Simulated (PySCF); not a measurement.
# Exercise with solution: chemical shift, span and skew from a shielding tensor

Si(Br)(OH)3 (BrH₃O₃Si), SMILES O[Si](O)(O)Br. Atoms are numbered in the order given.

```xyz
8

O      0.1922    -2.0155    -0.5683
Si    -0.5260    -0.6723     0.0790
O     -0.8466    -0.9364     1.6811
O     -1.9411    -0.3651    -0.7226
Br     0.8588     1.0972    -0.1292
H      0.5158    -1.9145    -1.4805
H     -0.0640    -1.0089     2.2549
H     -2.3815     0.4689    -0.4828
```
Charge 0, spin multiplicity 1.

Geometry: PBE-D3(BJ)/def2-SVP. One conformer was computed; it need not be the lowest.

GIAO shieldings from PBE/pcSseg-1 in PySCF, non-relativistic, no solvent. The symmetric part of the tensor of Si2 has the principal values 352.8, 383.6, 383.9 ppm. The same nucleus in TMS has σ = 335.4 ppm at this level (PySCF, at its B3LYP-D3(BJ)/def2-TZVP geometry). Without spin–orbit terms, shifts of atoms bonded to Cl or Br come out too high.

Problem. Work out the isotropic shielding, the ²⁹Si shift against TMS, the span and the skew.

Solution. 
σ(iso) = (σ11 + σ22 + σ33)/3 = 373.4 ppm. δ = σ(ref) − σ(iso) = 335.4 − (373.4) = -38.0 ppm.
Span Ω = σ33 − σ11 = 31.1 ppm. Skew κ = 3(σ(iso) − σ22)/Ω = -0.98, an axial tensor. Tumbling in solution averages the tensor to δ; in a static solid the shielding alone would spread this spin-1/2 line over Ω.
